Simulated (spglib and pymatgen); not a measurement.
Space group Pm-3m (No. 221); a = b = c = 4.179 Å, α = β = γ = 90.00°

```csv
atom,site,symmetry,x,y,z
Nd,1a,m-3m,0.0000,0.0000,0.0000
Pt,3c,4/mm.m,0.0000,0.5000,0.5000
```

Problem. Do the factor-group analysis of the Γ-point phonons.

Solution. Point group m-3m, 4 atoms in the primitive cell, 12 modes. Γ = 3T1u + T2u. Acoustic: T1u. IR active: 2T1u. Raman active: none. Silent: T2u. (Labels as in phonopy's character tables, standard setting.)

Structure: Materials Project mp-569120, relaxed with DFT. By spglib and pymatgen, symprec 0.01 Å.
